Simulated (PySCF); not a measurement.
Gas-phase reaction: SiH4 + 2 NH = H2SiNH + NH3

Method: PySCF energies (xtb for GFN2) plus ideal-gas RRHO corrections (1 bar). † marks an energy on the PBE0/def2-TZVP geometry and frequencies; other levels use their own. MP2 and CCSD(T) freeze the core. 6-31G* has spherical d functions here. Open shells (unrestricted): NH (multiplicity 3); the rest are closed-shell singlets. GFN2 has no spin-polarisation term. B3LYP is the form with VWN-RPA correlation. H2SiNH: computed as isolated molecules; such fragments, hydroxides, amides, oligomers or adducts are transient or little studied in the gas. MP2 isn't extrapolated to the basis-set limit; its ΔH°(298 K) is -584.3 kJ in def2-SVP and -652.4 kJ in def2-TZVPP. CCSD(T) isn't extrapolated to the basis-set limit; its ΔH°(298 K) is -531.2 kJ in def2-SVP and -587.5 kJ in def2-TZVPP. The harmonic model lacks anharmonicity and excited electronic states, which grow with temperature; levels with a mode under 35 cm⁻¹ are left out. Warning, large T1 diagnostic: H2SiNH (CCSD(T)/def2-SVP†).

```tsv
level	ΔE electronic, kJ	ΔH°(298 K), kJ	ΔS°(298 K), J/K	ΔG°(1800 K), kJ
B3LYP/def2-TZVP†	-635	-594	-129	-347
BLYP/def2-TZVP†	-659	-619	-129	-372
CCSD(T)/def2-SVP†	-572	-531	-129	-284
GFN2-xTB	-1124	-1085	-127	-838
HF/6-31G*	-242	-198	-129	52
MP2/def2-SVP†	-625	-584	-129	-337
PBE0/def2-QZVP†	-647	-606	-129	-359
PBE0/def2-TZVP	-637	-597	-129	-350
LDA/def2-TZVP†	-831	-790	-129	-543
ωB97X-V/def2-TZVP†	-642	-602	-129	-355
```
ΔH° is lowest at GFN2-xTB and highest at HF/6-31G*. No reference value is set beside these.
